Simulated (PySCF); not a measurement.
Gas-phase reaction: 3 InF3 + 2 O3 → 3 InF + 6 FO

Method: PySCF energies plus ideal-gas RRHO corrections (1 bar). † marks an energy on the PBE0/def2-TZVP geometry and frequencies; other levels use their own. MP2 and CCSD(T) freeze the core. Open shells (unrestricted): FO (multiplicity 2); the rest are closed-shell singlets. Spin-orbit splitting is ignored; it lowers the true energy and changes the entropy of FO. In: scalar-relativistic def2 core potential, no spin-orbit coupling. MP2 isn't extrapolated to the basis-set limit. CCSD(T) isn't extrapolated to the basis-set limit. Strong static correlation: O3. Warning, large T1 diagnostic: O3 (CCSD(T)/def2-SVP†).

```json
[
 {"level": "CCSD(T)/def2-SVP†", "ΔH°(298 K), kJ": "1830"},
 {"level": "HF/def2-TZVP†", "ΔH°(298 K), kJ": "[?]"},
 {"level": "MP2/def2-SVP†", "ΔH°(298 K), kJ": "2204"},
 {"level": "MP2/def2-TZVPP†", "ΔH°(298 K), kJ": "2180"},
 {"level": "PBE/def2-TZVP†", "ΔH°(298 K), kJ": "1805"},
 {"level": "PBE0/def2-QZVP†", "ΔH°(298 K), kJ": "[?]"},
 {"level": "PBE0/def2-SVP†", "ΔH°(298 K), kJ": "1677"},
 {"level": "PBE0/def2-TZVP", "ΔH°(298 K), kJ": "[?]"},
 {"level": "r2SCAN/def2-TZVP†", "ΔH°(298 K), kJ": "[?]"},
 {"level": "ωB97M-V/def2-TZVP†", "ΔH°(298 K), kJ": "1799"},
 {"level": "ωB97X-V/def2-TZVP†", "ΔH°(298 K), kJ": "1803"}
]
```

**Question.** What belongs in the gaps?

**Answer.** 
- HF/def2-TZVP†, ΔH°(298 K), kJ: 1176
- PBE0/def2-QZVP†, ΔH°(298 K), kJ: 1775
- PBE0/def2-TZVP, ΔH°(298 K), kJ: 1748
- r2SCAN/def2-TZVP†, ΔH°(298 K), kJ: 1831
